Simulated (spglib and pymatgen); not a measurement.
# RbAl(SeO4)2 structure problem

An unreduced description of a crystal follows.

```xyz
12
Lattice="5.0935 0.0000 0.0000 5.0935 0.0000 -8.9144 -7.6403 4.4111 8.9144" Properties=species:S:1:pos:R:3 pbc="T T T"
Al     4.2964     2.6702    -2.7017
O     -3.3438     4.1405     2.8028
O     -4.4539     3.0008     4.9720
O      3.2917     1.5912    -1.4610
O      3.8643     1.2606    -3.9424
O      0.6396     2.3396    -1.4610
O     -6.3227     4.0797     7.4534
O     -1.8018     3.7491     4.9720
O      1.7497     1.1998     0.7082
Rb    -0.7971     2.6702     1.7555
Se    -3.3438     4.1405     4.4486
Se     1.7497     1.1998    -0.9376
```

**Question.** What is the symmetry of this crystal? Give space group, standard cell and sites.

**Answer.** Trigonal, point group 32, Pearson symbol hP12; the primitive cell holds 12 atoms. Sites, in one of the equivalent choices of origin:

Space group P321 (No. 150); a = 5.0935 Å, b = 5.0935 Å, c = 8.9144 Å, α = 90.00°, β = 90.00°, γ = 120.00°

```tsv
atom	site	symmetry	x	y	z
Rb	1b	32.	0.0000	0.0000	0.5000
Al	1a	32.	0.0000	0.0000	0.0000
Se	2d	3..	0.3333	0.6667	0.1979
O	6g	1	0.0749	0.3195	0.1392
O	2d	3..	0.3333	0.6667	0.3825
```

The structure is the DFT-relaxed one (GGA, GGA+U or r2SCAN) of Materials Project entry mp-1209251. By spglib and pymatgen, symprec 0.01 Å.
